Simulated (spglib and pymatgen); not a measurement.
**Nd2Cu2O5 structure problem**

An unreduced description of a crystal follows.

```
CELL_PARAMETERS angstrom
     -7.39859     7.35445     2.93407
    -12.24945    -0.34291     0.20320
    -11.07940     1.56795     3.26033
ATOMIC_POSITIONS crystal
  Cu 0.59786 0.27347 0.72498
  Cu 0.78756 0.46317 0.03528
  Cu 0.16464 0.84025 0.78112
  Cu 0.97494 0.65055 0.47082
  Nd 0.08226 0.25787 0.20214
  Nd 0.68024 0.85585 0.30396
  Nd 0.38004 0.55565 0.40436
  Nd 0.38246 0.55807 0.10174
  O  0.00598 0.18159 0.90219
  O  0.99859 0.67420 0.22558
  O  0.20878 0.38439 0.19939
  O  0.17833 0.85394 0.36610
  O  0.76391 0.43952 0.28052
  O  0.38125 0.05686 0.75305
  O  0.75652 0.93213 0.60391
  O  0.58417 0.25978 0.14000
  O  0.55372 0.72933 0.30671
  O  0.38125 0.05686 0.25305
```

**Question.** Determine the space group and list the independent atoms.

**Answer.** Orthorhombic, point group mmm, Pearson symbol oP18; the primitive cell holds 18 atoms. Sites, in one of the equivalent choices of origin:

Space group Pbam (No. 55); a = 5.7247 Å, b = 10.1523 Å, c = 3.7903 Å, α = β = γ = 90.00°

```csv
atom,site,symmetry,x,y,z
Nd,4h,..m,0.3499,0.3511,0.5000
Cu,4g,..m,0.3115,0.0949,0.0000
O,2a,..2/m,0.0000,0.0000,0.0000
O,4g,..m,0.0899,0.2928,0.0000
O,4h,..m,0.2739,0.1014,0.5000
```

Coordinates from mp-21025 of the Materials Project (computed, not measured). By spglib and pymatgen, symprec 0.01 Å.
